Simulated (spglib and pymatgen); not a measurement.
Space group Cmmm (No. 65); a = 3.0297 Å, b = 4.3733 Å, c = 4.2306 Å, α = 90.00°, β = 90.00°, γ = 90.00°

```
atom  site  symmetry       x       y       z
----  ----  --------  ------  ------  ------
V       2c       mmm  0.0000  0.5000  0.5000
Re      2a       mmm  0.0000  0.0000  0.0000
```

In a 2×2×2 supercell of the conventional cell, repeated periodically, the V atom at (0.0000, 0.5000, 0.5000) of the first cell is removed; no atom relaxes.

**Question.** Which space group has the crystal after this change?

**Answer.** Orthorhombic, point group mmm (order 8, from 8), Pearson symbol oP31. Geometry alone; nothing is said of energy. Sites in one of the equivalent settings:

Space group Pmmm (No. 47); a = 6.059 Å, b = 8.461 Å, c = 8.747 Å, α = β = γ = 90.00°

| atom | site | symmetry | x | y | z |
|---|---|---|---|---|---|
| V | 4x | .m. | 0.2500 | 0.5000 | 0.2500 |
| V | 4w | .m. | 0.2500 | 0.0000 | 0.2500 |
| Re | 4u | m.. | 0.0000 | 0.2500 | 0.2500 |
| Re | 4v | m.. | 0.5000 | 0.2500 | 0.2500 |
| V | 1c | mmm | 0.0000 | 0.0000 | 0.5000 |
| V | 1e | mmm | 0.0000 | 0.5000 | 0.0000 |
| V | 1a | mmm | 0.0000 | 0.0000 | 0.0000 |
| V | 1h | mmm | 0.5000 | 0.5000 | 0.5000 |
| V | 1d | mmm | 0.5000 | 0.0000 | 0.5000 |
| V | 1f | mmm | 0.5000 | 0.5000 | 0.0000 |
| V | 1b | mmm | 0.5000 | 0.0000 | 0.0000 |
| Re | 4z | ..m | 0.2500 | 0.2500 | 0.5000 |
| Re | 4y | ..m | 0.2500 | 0.2500 | 0.0000 |

Structure: Materials Project mp-1216229, relaxed with DFT. Worked out with spglib and pymatgen to 0.01 Å.
